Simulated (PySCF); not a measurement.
Gas-phase reaction: 4 SiHCl + 2 H3SiOH → 4 SiH3 + Si2O2 + 2 Cl2

Computed with PySCF and rigid-rotor harmonic-oscillator thermochemistry at 1 bar. † marks an energy on the PBE0/def2-TZVP geometry and frequencies; other levels use their own. MP2 freezes the core. 6-31G* has spherical d functions here. Open shells (unrestricted): SiH3 (multiplicity 2); the rest are closed-shell singlets. SiHCl, H3SiOH, Si2O2: computed as isolated molecules; such fragments, hydroxides, amides, oligomers or adducts are transient or little studied in the gas. MP2 isn't extrapolated to the basis-set limit.

HF/6-31G* gives ΔH°(298 K) = 605 kJ.

What do BLYP/def2-TZVP†, LDA/def2-TZVP†, MP2/def2-SVP† give?

BLYP/def2-TZVP†: 652 kJ; LDA/def2-TZVP†: 674 kJ; MP2/def2-SVP†: 683 kJ. For scale, ΔH°(298 K) is 605 kJ at this level, 717 kJ at ωB97M-V/def2-TZVP†, and runs from 591 to 761 kJ over the 20 levels computed († marks an energy on the PBE0/def2-TZVP geometry).
